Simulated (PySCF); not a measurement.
Lowest singlet excitation (eV) of eight silicon and germanium compounds: TDDFT-PBE beside TDDFT-CAM-B3LYP, computed with PySCF for isolated molecules in the bases named; differences from unrounded values. The eight are the first of their class met in an unordered collection, after screening for sound electronic states; none was chosen by its value. Each molecule has one DFT geometry for both levels.

```tsv
molecule	basis	TDDFT-CAM-B3LYP	TDDFT-PBE	difference
C₃H₆O₂Si, SMILES C[C@H]1O[SiH2]C1=O	def2-SVPD	3.30	3.14	-0.16
CH7ClN2Si2, SMILES N[Si@]1(Cl)NC[SiH2]1	def2-SVPD	6.36	5.17	-1.19
C₃H₄F₂Si, SMILES C#CC(F)(F)[SiH3]	def2-SVPD	6.11	5.88	-0.23
Se(SeH)(OSiH3) (H4OSe2Si), SMILES [SiH3]O[Se][SeH]	def2-SVPD	3.91	(withheld)	(withheld)
C2H4FNOSi, SMILES N#C[C@@H](F)[SiH2]O	def2-SVPD	6.42	(withheld)	(withheld)
C3H7ClOSi, SMILES C=C(Cl)[Si@@H](C)O	def2-SVPD	6.46	5.46	-1.00
Si(Cl)2(F)(SiH3) (Cl2FH3Si2), SMILES Cl[Si](F)([SiH3])Cl	def2-SVPD	7.23	(withheld)	(withheld)
ClH7Si3, SMILES [SiH3][SiH2][SiH2]Cl	def2-SVPD	6.19	5.53	-0.66
```

Question: Complete the blanks. (An estimate is asked for; the answer gives what the named calculation found.)

Answer: 
- Si(Cl)2(F)(SiH3) (Cl2FH3Si2), SMILES Cl[Si](F)([SiH3])Cl, TDDFT-PBE: 6.51
- Si(Cl)2(F)(SiH3) (Cl2FH3Si2), SMILES Cl[Si](F)([SiH3])Cl, difference: -0.72
- Se(SeH)(OSiH3) (H4OSe2Si), SMILES [SiH3]O[Se][SeH], TDDFT-PBE: 3.52
- Se(SeH)(OSiH3) (H4OSe2Si), SMILES [SiH3]O[Se][SeH], difference: -0.39
- C2H4FNOSi, SMILES N#C[C@@H](F)[SiH2]O, TDDFT-PBE: 5.62
- C2H4FNOSi, SMILES N#C[C@@H](F)[SiH2]O, difference: -0.80

TDDFT-PBE lies below TDDFT-CAM-B3LYP in 8 and above it in 0 of the eight; the mean signed difference is -0.64 and the largest -1.19 eV.
